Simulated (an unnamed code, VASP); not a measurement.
# Cross-check of TiAl7N8 (random alloy of the rock-salt TiN-AlN line, x = 0.875) between VASP and the unnamed code

One calculation is typed for both programs; each brings its own data sets. How far apart do they land? Of the first pair: The structure shown is the start of the unnamed-code relaxation below; VASP solves that cell, so the two are compared at the walk's first step.

Calculated with the unnamed code; plane waves, with VASP 6.6.1 beside it; PBE.

## (1) The structure

The cell holds 64 atoms: 28 Al, 32 N and 4 Ti. Cell: a = 8.185 Å, b = 8.185 Å, c = 8.185 Å, α = 90.0°, β = 90.0°, γ = 90.0°. It derives from TiN (rock-salt TiN-AlN), repeated 2×2×2. Rock-salt TiN-AlN: 64 atoms, 28 of 32 Ti sites given to Al at random, cell and internal coordinates interpolated linearly between the end members (Vegard's rule); (so at first; earlier steps may have moved the atoms), displaced by a Gaussian of 0.02 A. Lattice constants are starting values near those of PBE.

As a file:

```xyz
64
Lattice="8.1850 0.0000 0.0000 0.0000 8.1850 0.0000 0.0000 0.0000 8.1850" Properties=species:S:1:pos:R:3 pbc="T T T"
Al    0.0325    8.1728    8.1744
Al    2.0471    2.0579    8.1630
Al    0.0180    8.1713    4.0900
Al    8.1712    2.0383    6.1250
Al    2.0239    0.0047    6.1720
Al    2.0313    2.0801    4.0935
Al    0.0024    4.1049    0.0060
Al    8.1808    6.1505    2.0630
Al    2.0312    4.1175    2.0565
Al    2.0689    6.1691    0.0437
Al    0.0032    4.1100    4.0988
Al    0.0046    6.1540    6.1343
Al    2.0502    4.0949    6.1253
Al    2.0702    6.1424    4.0850
Al    4.1006    2.0581    2.0243
Al    6.1334    0.0007    2.0187
Al    6.1458    2.0200    8.1843
Al    4.1251    2.0530    6.1148
Al    6.1141    0.0111    6.1546
Al    6.1548    2.0471    4.0887
Al    4.1031    4.0953    0.0016
Al    4.0863    6.0900    2.0670
Al    6.1360    4.0901    2.0466
Al    6.1437    6.1329    0.0099
Al    4.1363    4.0546    4.0796
Al    4.0934    6.1342    6.1654
Al    6.1133    4.0988    6.1488
Al    6.1500    6.1436    4.0981
N     2.0248    0.0173    8.1390
N     2.0413    2.0755    2.0051
N     8.1630    8.1816    2.0287
N     0.0229    2.0643    0.0101
N     2.0275    8.1797    4.1031
N     2.0293    2.0328    6.1385
N     0.0148    8.1812    6.1210
N     8.1722    2.0501    4.1345
N     2.0392    4.0697    8.1780
N     2.0649    6.1445    2.0639
N     8.1790    4.1022    2.0448
N     8.1571    6.1099    8.1749
N     2.0058    4.0864    4.1090
N     2.0422    6.1425    6.1469
N     0.0075    4.0950    6.1613
N     8.1722    6.1472    4.0941
N     6.1527    8.1761    0.0245
N     6.1421    2.0611    2.0272
N     4.0988    0.0169    2.0291
N     4.0602    2.0687    0.0082
N     6.1781    8.1478    4.1172
N     6.1560    2.0426    6.1266
N     4.0801    0.0104    6.1158
N     4.0905    2.0636    4.1075
N     6.1511    4.0972    0.0137
N     6.1825    6.1476    2.0443
N     4.0701    4.0822    2.0263
N     4.0890    6.1585    0.0043
N     6.1568    4.1431    4.0875
N     6.1330    6.1523    6.1324
N     4.1184    4.0903    6.1264
N     4.0910    6.1620    4.0999
Ti    0.0349    2.0310    2.0526
Ti    2.0398    8.1773    2.0689
Ti    4.0856    0.0009    8.1726
Ti    4.0920    8.1695    4.1180
```

## (2) the unnamed code: relaxation, PBE

The unnamed code runs on its default PAW (the set named soft_2) files.

The two programs are compared at the cell with which this relaxation starts, whose forces are those of its first step.

input.yaml reads:

```yaml
crystal:
  lattice:
    - [8.185, 0.0, 0.0]
    - [0.0, 8.185, 0.0]
    - [0.0, 0.0, 8.185]
  atoms:
    - { symbol: Al, position: [0.00397, 0.99851, 0.99871] }
    - { symbol: "N", position: [0.24738, 0.00211, 0.99438] }
    - { symbol: Ti, position: [0.00426, 0.24814, 0.25078] }
    - { symbol: "N", position: [0.24939, 0.25357, 0.24497] }
    - { symbol: Ti, position: [0.24921, 0.99906, 0.25277] }
    - { symbol: "N", position: [0.99731, 0.99958, 0.24785] }
    - { symbol: Al, position: [0.2501, 0.25142, 0.99731] }
    - { symbol: "N", position: [0.0028, 0.2522, 0.00123] }
    - { symbol: Al, position: [0.0022, 0.99833, 0.4997] }
    - { symbol: "N", position: [0.24771, 0.99935, 0.5013] }
    - { symbol: Al, position: [0.99831, 0.24903, 0.74832] }
    - { symbol: "N", position: [0.24793, 0.24836, 0.74997] }
    - { symbol: Al, position: [0.24727, 0.00057, 0.75406] }
    - { symbol: "N", position: [0.00181, 0.99953, 0.74783] }
    - { symbol: Al, position: [0.24817, 0.25414, 0.50012] }
    - { symbol: "N", position: [0.99844, 0.25047, 0.50513] }
    - { symbol: Al, position: [0.00029, 0.50151, 0.00073] }
    - { symbol: "N", position: [0.24914, 0.49721, 0.99915] }
    - { symbol: Al, position: [0.99949, 0.75143, 0.25205] }
    - { symbol: "N", position: [0.25228, 0.7507, 0.25216] }
    - { symbol: Al, position: [0.24816, 0.50306, 0.25125] }
    - { symbol: "N", position: [0.99927, 0.50119, 0.24982] }
    - { symbol: Al, position: [0.25277, 0.75371, 0.00534] }
    - { symbol: "N", position: [0.99659, 0.74647, 0.99877] }
    - { symbol: Al, position: [0.00039, 0.50214, 0.50077] }
    - { symbol: "N", position: [0.24506, 0.49925, 0.50202] }
    - { symbol: Al, position: [0.00056, 0.75186, 0.74946] }
    - { symbol: "N", position: [0.24951, 0.75046, 0.751] }
    - { symbol: Al, position: [0.25048, 0.50029, 0.74836] }
    - { symbol: "N", position: [0.00092, 0.5003, 0.75276] }
    - { symbol: Al, position: [0.25293, 0.75045, 0.49908] }
    - { symbol: "N", position: [0.99844, 0.75103, 0.50019] }
    - { symbol: Ti, position: [0.49916, 0.00011, 0.99849] }
    - { symbol: "N", position: [0.75171, 0.99891, 0.00299] }
    - { symbol: Al, position: [0.50099, 0.25145, 0.24732] }
    - { symbol: "N", position: [0.75041, 0.25181, 0.24767] }
    - { symbol: Al, position: [0.74935, 8.0e-05, 0.24664] }
    - { symbol: "N", position: [0.50077, 0.00207, 0.2479] }
    - { symbol: Al, position: [0.75086, 0.24679, 0.99991] }
    - { symbol: "N", position: [0.49605, 0.25274, 0.001] }
    - { symbol: Ti, position: [0.49994, 0.99811, 0.50311] }
    - { symbol: "N", position: [0.75481, 0.99546, 0.50302] }
    - { symbol: Al, position: [0.50398, 0.25083, 0.74707] }
    - { symbol: "N", position: [0.75211, 0.24956, 0.74852] }
    - { symbol: Al, position: [0.74699, 0.00135, 0.75194] }
    - { symbol: "N", position: [0.49848, 0.00127, 0.7472] }
    - { symbol: Al, position: [0.75196, 0.25011, 0.49954] }
    - { symbol: "N", position: [0.49975, 0.25212, 0.50183] }
    - { symbol: Al, position: [0.50129, 0.50034, 0.00019] }
    - { symbol: "N", position: [0.75151, 0.50057, 0.00167] }
    - { symbol: Al, position: [0.49924, 0.74405, 0.25254] }
    - { symbol: "N", position: [0.75534, 0.75108, 0.24976] }
    - { symbol: Al, position: [0.74967, 0.49971, 0.25004] }
    - { symbol: "N", position: [0.49726, 0.49874, 0.24756] }
    - { symbol: Al, position: [0.75061, 0.74928, 0.00121] }
    - { symbol: "N", position: [0.49957, 0.75241, 0.00052] }
    - { symbol: Al, position: [0.50535, 0.49537, 0.49842] }
    - { symbol: "N", position: [0.7522, 0.50618, 0.49939] }
    - { symbol: Al, position: [0.50011, 0.74945, 0.75325] }
    - { symbol: "N", position: [0.7493, 0.75166, 0.74922] }
    - { symbol: Al, position: [0.74689, 0.50077, 0.75123] }
    - { symbol: "N", position: [0.50316, 0.49973, 0.74849] }
    - { symbol: Al, position: [0.75138, 0.75059, 0.50069] }
    - { symbol: "N", position: [0.49982, 0.75284, 0.5009] }
kpoints:
  mp_grid: { grid: [2, 2, 2] }
hamiltonian:
  xc: pbe
scf:
  occupations: { method: fermi_dirac, width: 0.1 }
output:
  forces: true
relax:
  f_tol: 0.04
  max_steps: 150
  cell: {}
```

Started as:

```console
dft run input.yaml --threads 4 --pin off --max-ram 8192MiB --backend cpu --events-out ev --progress --plain --runs-dir out
```

Numbers of over 12 decimals in the logs are rounded to 6 here.

The log of the run:

```text
Engine: dft, aarch64-unknown-linux-gnu
Pseudopotentials: kind: paw
Pseudopotential: Al, paw, valence charge 3, recommended cutoff 420 eV (normal), Al.paw
Pseudopotential: N, paw, valence charge 5, recommended cutoff 420 eV (normal), N.paw
Pseudopotential: Ti, paw, valence charge 12, recommended cutoff 420 eV (normal), Ti.paw
Functional definition: PBE
  parameter kappa = 0.804
  parameter beta = 0.066725
  exchange = pbe_x(kappa = kappa, mu = beta*pi^2/3)
  correlation = pbe_c(beta = beta)
Crystal: 64 atoms, lattice volume = 548.348 Å³
Basis set: ecut = 420 eV, 10827 PW (Γ), exchange–correlation on 120×120×120 points (8 copies of the dense FFT grid, shifted against one another)
Bands: 210, of which v1, the nominal top of the filled ones, is band 146 counted from 1 (145 counted from 0)
Symmetry: 1 space group operations
Space group: P1 (ITA 1), of the structure as read, at distance tolerance 8.2e-5 Å
k-points: 8
Non-local potential: Al, projectors of the file, l = 0: 2, l = 1: 2, l = 2: 1
Non-local potential: N, projectors of the file, l = 0: 2, l = 1: 2, l = 2: 1
Non-local potential: Ti, projectors of the file, l = 0: 3, l = 1: 2, l = 2: 3, l = 3: 1
PAW form: soft (Blöchl's): semilocal exchange-correlation on the pseudo side does not see the compensation charge
PAW one-centre angular grid: Al, 110 points (default); XC on 64 Gauss nodes
PAW one-centre angular grid: N, 110 points (default); XC on 64 Gauss nodes
PAW one-centre angular grid: Ti, 590 points (default); XC on 64 Gauss nodes
Initial density: superposition of atomic densities (neutral atoms: chi_scale 0, normalization atom), corrected by the library's trained network
Initial wavefunctions: pseudopotential atomic-orbital guess
Functional: x = pbe(κ = 0.804, μ = 0.219515), c = pbe(β = 0.066725)
SCF iter   1: F=—  HF=-37412.231937 eV  |F-HF|=—  |Δ(HF+E_count)|=         —  Δρ=7.92e-3  dr2=6.35e-1  ethr=1.77e-3  ⟨swp⟩=7.5  Hψ=8370  notcnv=0  defer=274
preconditioner: auto → Kerker (q_TF=auto, 2.456 Å⁻¹)  [metal: Δε(μ)=0.039 eV  Ē_g=12.967 eV  σ=0.100 eV  W_gap=0.10  n_scr=146 (ndim 8)  ℏωp=25.6 eV  f_vac=0.000  D(μ)=9.47/eV (n_scr^D=56)]
SCF iter   2: F=—  HF=-37412.183924 eV  |F-HF|=—  |Δ(HF+E_count)|=   4.80e-2  Δρ=4.18e-3  dr2=2.46e-1  ethr=2.18e-4  ⟨swp⟩=2.1  Hψ=2041  notcnv=0  defer=312
SCF iter   3: F=—  HF=-37412.158698 eV  |F-HF|=—  |Δ(HF+E_count)|=   2.52e-2  Δρ=8.44e-4  dr2=1.76e-2  ethr=8.42e-5  ⟨swp⟩=2.1  Hψ=1659  notcnv=0  defer=312
SCF iter   4: F=—  HF=-37412.155769 eV  |F-HF|=—  |Δ(HF+E_count)|=   2.93e-3  Δρ=3.21e-4  dr2=3.62e-3  ethr=6.04e-6  ⟨swp⟩=2.0  Hψ=1701  notcnv=0  defer=313
SCF iter   5: F=—  HF=-37412.155009 eV  |F-HF|=—  |Δ(HF+E_count)|=   7.60e-4  Δρ=1.25e-4  dr2=5.62e-4  ethr=1.24e-6  ⟨swp⟩=2.1  Hψ=1929  notcnv=0  defer=313
SCF iter   6: F=—  HF=-37412.154900 eV  |F-HF|=—  |Δ(HF+E_count)|=   1.09e-4  Δρ=5.19e-5  dr2=8.64e-5  ethr=1.92e-7  ⟨swp⟩=2.0  Hψ=1866  notcnv=0  defer=313
SCF iter   7: F=—  HF=-37412.165833 eV  |F-HF|=—  |Δ(HF+E_count)|=   1.09e-2  Δρ=2.99e-5  dr2=1.50e-5  ethr=2.96e-8  ⟨swp⟩=2.0  Hψ=2680  notcnv=0  defer=323
SCF iter   8: F=—  HF=-37412.165829 eV  |F-HF|=—  |Δ(HF+E_count)|=   3.28e-6  Δρ=1.23e-5  dr2=1.90e-6  ethr=5.12e-9  ⟨swp⟩=2.1  Hψ=2116  notcnv=0  defer=323
SCF iter   9: F=—  HF=-37412.165829 eV  |F-HF|=—  |Δ(HF+E_count)|=   5.03e-7  Δρ=4.35e-6  dr2=2.40e-7  ethr=6.51e-10  ⟨swp⟩=2.1  Hψ=2005  notcnv=0  defer=323
SCF iter  10: F=-37412.165829 eV  HF=-37412.165829 eV  |F-HF|=2.95e-8  |Δ(HF+E_count)|=   5.84e-8  Δρ=1.54e-6  dr2=3.55e-8  ethr=3.42e-11  ⟨swp⟩=3.5  Hψ=4085  notcnv=0
SCF 1 converged in 10 iterations: F = -37412.165829 eV  dr2 = 3.55e-8
  greatest PAW one-centre occupation: 0.999 electrons in one spin orbital (limit 2), on the Ti atom at site 2 (counted from 0), in its partial waves of l = 0
relax step   1: F+E_penalty+E_count = -37412.16582866 eV  Δ(F+E_penalty+E_count) = +0.000e0 eV  max|allowed force component| = 2.343e0 eV/Å  Δτ_max = 0.0000 Å  P = +2.958 GPa  Ω = 548.348 Å³  (10 SCF iters, dr2 threshold 1.00e-7 eV, accepted)
Crystal: 64 atoms, lattice volume = 551.399 Å³
Initial density: handed on by an earlier stage of this run
Initial wavefunctions: those handed on with the density
iter 1 solved again at ethr=3.14e-4 eV; its pass at ethr=3.10e-3 eV (dr2=9.16e-1 eV) is discarded
SCF iter   1: F=—  HF=-37413.566835 eV  |F-HF|=—  |Δ(HF+E_count)|=         —  Δρ=9.45e-3  dr2=9.27e-1  ethr=3.14e-4  ⟨swp⟩=7.6  Hψ=7352  notcnv=0  defer=6
preconditioner: auto → Kerker (q_TF=auto, 2.454 Å⁻¹)  [metal: Δε(μ)=0.034 eV  Ē_g=12.916 eV  σ=0.100 eV  W_gap=0.08  n_scr=146 (ndim 8)  ℏωp=25.5 eV  f_vac=0.000  D(μ)=7.29/eV (n_scr^D=32)]
SCF iter   2: F=—  HF=-37413.476730 eV  |F-HF|=—  |Δ(HF+E_count)|=   9.01e-2  Δρ=5.08e-3  dr2=3.36e-1  ethr=3.14e-4  ⟨swp⟩=2.0  Hψ=1907  notcnv=0  defer=3
[...]
atom  12  N      0.00057137    -0.00003542     0.00091729
  atom  13  Al     0.00022314    -0.00022470    -0.00133613
  atom  14  N     -0.00095792    -0.00037907     0.00058666
  atom  15  Al    -0.00051483     0.00015726     0.00139417
  atom  16  N     -0.00007625    -0.00050020     0.00171223
  atom  17  Al     0.00065905    -0.00064265    -0.00157406
  atom  18  N     -0.00013672     0.00072761     0.00038383
  atom  19  Al     0.00115495    -0.00008135     0.00003020
  atom  20  N      0.00031246     0.00040517    -0.00038764
  atom  21  Al     0.00060420     0.00057897     0.00025231
  atom  22  N     -0.00062218    -0.00004272    -0.00022693
  atom  23  Al    -0.00023967    -0.00071561    -0.00121221
  atom  24  N     -0.00049129     0.00021538     0.00090693
  atom  25  Al     0.00012658     0.00033595     0.00127217
  atom  26  N     -0.00036320     0.00104499    -0.00088439
  atom  27  Al     0.00156740    -0.00069674    -0.00029869
  atom  28  N      0.00024446     0.00006627     0.00005425
  atom  29  Al    -0.00055493    -0.00020678    -0.00043477
  atom  30  N     -0.00060740     0.00036952    -0.00018958
  atom  31  Al     0.00063115    -0.00085651     0.00123577
  atom  32  N      0.00007334     0.00072190    -0.00078645
  atom  33  Ti    -0.00189841    -0.00143549     0.00023803
  atom  34  N     -0.00022060     0.00070946     0.00043575
  atom  35  Al     0.00059005    -0.00026398     0.00051250
[...]
atom  57  Al    -0.00092181     0.00020495     0.00090360
  atom  58  N      0.00076614    -0.00019989    -0.00030141
  atom  59  Al    -0.00104131    -0.00026815    -0.00157217
  atom  60  N     -0.00026035    -0.00026694     0.00023166
  atom  61  Al     0.00017705     0.00049632    -0.00023540
  atom  62  N      0.00054123    -0.00059184     0.00021109
  atom  63  Al    -0.00062192    -0.00050606     0.00100773
  atom  64  N      0.00101971    -0.00078959    -0.00047909
  max |Σ_I F_I| component: 7.96e-5 eV/Å
--- Stress (GPa, compression-positive) ---
       -0.011529      -0.004687       0.001987
       -0.004687      -0.010379       0.001686
        0.001987       0.001686      -0.007793
  P = ⅓ Tr σ = -0.0099 GPa (-0.099 kbar)
--- Relaxed structure (6 steps of the walk, 6 accepted, 2 SCFs on fresh bases) ---
  F+E_penalty+E_count = -37413.84128264 eV   max|allowed force component| = 2.698e-3 eV/Å   (the final SCF, on the basis selected at the relaxed cell)
  cell:  # Å, volume = 552.9645 Å³
    - [8.208098, 0.011577, -3.277027371983618e-5]
    - [0.011577, 8.212560, -2.6974557013698217e-5]
    - [-3.277027371983618e-5, -2.6974557013698217e-5, 8.203081]
  atoms:
    - { symbol: Al, position: [-0.00152658, 0.997171, 0.996763] }
    - { symbol: N, position: [0.239675, 0.00120253, 0.991199] }
    - { symbol: Ti, position: [0.00980015, 0.240548, 0.250081] }
    - { symbol: N, position: [0.261657, 0.261389, 0.250100] }
    - { symbol: Ti, position: [0.255719, 1.006350, 0.250104] }
    - { symbol: N, position: [0.991094, 0.990848, 0.250107] }
    - { symbol: Al, position: [0.250490, 0.254843, 0.995500] }
    - { symbol: N, position: [0.00100094, 0.251224, -0.00422565] }
    - { symbol: Al, position: [-0.00153348, 0.997183, 0.503444] }
    - { symbol: N, position: [0.239677, 1.001184, 0.509022] }
    - { symbol: Al, position: [0.999056, 0.249881, 0.750095] }
    - { symbol: N, position: [0.250993, 0.252023, 0.750098] }
    - { symbol: Al, position: [0.248574, -0.000123444, 0.750115] }
    - { symbol: N, position: [-0.0025447, 0.999708, 0.750099] }
    - { symbol: Al, position: [0.250480, 0.254833, 0.504705] }
    - { symbol: N, position: [1.001005, 0.251228, 0.504416] }
    - { symbol: Al, position: [-0.000775214, 0.501593, -0.000204452] }
    - { symbol: N, position: [0.249220, 0.500399, 0.998835] }
    - { symbol: Al, position: [1.000286, 0.749569, 0.250107] }
    - { symbol: N, position: [0.252721, 0.743589, 0.250106] }
    - { symbol: Al, position: [0.250956, 0.502393, 0.250105] }
    - { symbol: N, position: [1.000267, 0.505760, 0.250103] }
    - { symbol: Al, position: [0.247981, 0.747160, -0.000315673] }
    - { symbol: N, position: [1.000134, 0.748713, 0.999010] }
    - { symbol: Al, position: [-0.000771176, 0.501578, 0.500412] }
    - { symbol: N, position: [0.249222, 0.500397, 0.501378] }
    - { symbol: Al, position: [-0.000898995, 0.749955, 0.750104] }
    - { symbol: N, position: [0.250114, 0.749511, 0.750110] }
    - { symbol: Al, position: [0.250155, 0.501661, 0.750106] }
    - { symbol: N, position: [-5.401164242627489e-5, 0.500444, 0.750106] }
    - { symbol: Al, position: [0.247975, 0.747163, 0.500529] }
    - { symbol: N, position: [1.000126, 0.748704, 0.501198] }
    - { symbol: Ti, position: [0.491749, 0.000822401, 1.009287] }
    - { symbol: N, position: [0.756245, 1.000362, -0.00225406] }
    - { symbol: Al, position: [0.503102, 0.257724, 0.250099] }
    - { symbol: N, position: [0.745577, 0.251210, 0.250102] }
    - { symbol: Al, position: [0.752410, -0.00113741, 0.250093] }
    - { symbol: N, position: [0.513542, -0.00119318, 0.250088] }
    - { symbol: Al, position: [0.750571, 0.250218, 0.999766] }
    - { symbol: N, position: [0.500148, 0.257264, -0.000471523] }
    - { symbol: Ti, position: [0.491745, 1.000808, 0.490898] }
    - { symbol: N, position: [0.756234, 1.000362, 0.502461] }
    - { symbol: Al, position: [0.501371, 0.250477, 0.750102] }
    - { symbol: N, position: [0.749429, 0.251240, 0.750099] }
    - { symbol: Al, position: [0.748442, -7.038101020699052e-5, 0.750117] }
    - { symbol: N, position: [0.500181, 0.000616871, 0.750112] }
    - { symbol: Al, position: [0.750574, 0.250210, 0.500430] }
    - { symbol: N, position: [0.500137, 0.257248, 0.500667] }
    - { symbol: Al, position: [0.501310, 0.501040, -0.000825485] }
    - { symbol: N, position: [0.751383, 0.499961, -0.000390868] }
    - { symbol: Al, position: [0.501566, 0.744310, 0.250093] }
    - { symbol: N, position: [0.748860, 0.748223, 0.250104] }
    - { symbol: Al, position: [0.752476, 0.500195, 0.250103] }
    - { symbol: N, position: [0.503109, 0.501770, 0.250104] }
    - { symbol: Al, position: [0.750800, 0.750117, 0.000164093] }
    - { symbol: N, position: [0.499215, 0.744296, 0.000264055] }
    - { symbol: Al, position: [0.501310, 0.501034, 0.501031] }
    - { symbol: N, position: [0.751375, 0.499956, 0.500600] }
    - { symbol: Al, position: [0.500045, 0.750825, 0.750115] }
    - { symbol: N, position: [0.748994, 0.749276, 0.750107] }
    - { symbol: Al, position: [0.750102, 0.500521, 0.750103] }
    - { symbol: N, position: [0.500258, 0.500777, 0.750103] }
    - { symbol: Al, position: [0.750806, 0.750119, 0.500043] }
    - { symbol: N, position: [0.499219, 0.744308, 0.499947] }
```

The job ended after 2.4 min (4 threads of Arm Neoverse V2, shared host; peak memory 2.9 GiB).

The column dr2 measures how far the density is from self-consistency, as an energy; F and HF (Harris–Foulkes) agree once it is small.

(Continued in part 2 of 2.)

[Lines on the potential files, build, host, timing and source positions are cut from VASP's logs without a mark.]

[Logs are printed without paths, hosts, clocks, repeated set-up lines and the standing remarks that a program may print on its own settings, such as how far it seeks lower states.]

[Hosts, paths, dates, database ids (printed as entryN), source tags and the programs' standing remarks are cut or masked in the printed files.]

[VASP runs that did not converge can be left out without a line of their own.]
